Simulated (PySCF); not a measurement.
Ga(H)(Et)(OH) (C2H7GaO), SMILES C[CH2][GaH][OH].

Geometry: B3LYP-D3(BJ)/def2-SVP. The structure was generated by enumeration; whether it is a known compound was not checked. The values are those of a single conformer.

Two levels are set side by side: TDA-PBE/def2-SVPD (PySCF) and TDA-B3LYP/def2-SVPD (PySCF). Vertical, same geometry. The lowest singlet is HOMO→LUMO 100 % with PBE and HOMO→LUMO 99 % with the other functional; states are paired by order. Differences are taken from unrounded values.

```json
[
 {"quantity": "lowest singlet excitation (eV)", "TDA-B3LYP": "5.32"},
 {"quantity": "lowest triplet excitation (TDA) (eV)", "TDA-B3LYP": "5.01"},
 {"quantity": "first bright state (f over 0.05) (eV)", "TDA-B3LYP": "7.68"},
 {"quantity": "its oscillator strength", "TDA-B3LYP": "0.12"}
]
```

Problem. What does TDA-PBE give, and how far is it from TDA-B3LYP? (An estimate is asked for; the answer gives what the named calculation found.)

Solution. 
```csv
quantity,TDA-PBE,TDA-PBE minus TDA-B3LYP
lowest singlet excitation (eV),5.00,-0.32
lowest triplet excitation (TDA) (eV),4.70,-0.31
first bright state (f over 0.05) (eV),7.15,-0.53
its oscillator strength,0.10,-0.02
```

A lower first singlet is the usual sign of a functional without exact exchange. Differences between two approximate levels are no errors against the true value.

Rough cost on one machine, each run with all the roots and properties that it gave: TDA-B3LYP against TDA-PBE about 2 times.
